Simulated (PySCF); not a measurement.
Gas-phase reaction: NH2 ⇌ NH + H

Energies from PySCF, thermal terms from the rigid-rotor harmonic-oscillator model, ideal gas at 1 bar. The comparison is the NASA 1993 polynomial table, which mixes measured and estimated data. † marks an energy on the PBE0/def2-TZVP geometry and frequencies; other levels use their own. 6-31G* has spherical d functions here. Open shells (unrestricted): NH2 (multiplicity 2), NH (multiplicity 3), H (multiplicity 2). B3LYP is the form with VWN-RPA correlation. The harmonic model lacks anharmonicity and excited electronic states, which grow with temperature; levels with a mode under 35 cm⁻¹ are left out. The table's entry may be an old estimate for NH2, NH (not checked at source).

log10 K (1 bar standard state):

```tsv
T (K)	table	B3LYP/6-31G*	HF/6-31G*	M06-2X/def2-TZVP†
800	-19.6	-19.0	-9.8	-19.2
1000	-14.5	-14.0	-6.6	-14.2
1200	-11.1	-10.6	-4.4	-10.8
1600	-6.7	-6.4	-1.7	-6.5
2500	-2.0	-1.8	1.2	-1.9
```
Ten kJ in ΔG° is worth 0.65 decades in K at 800 K and 0.21 at 2500 K.
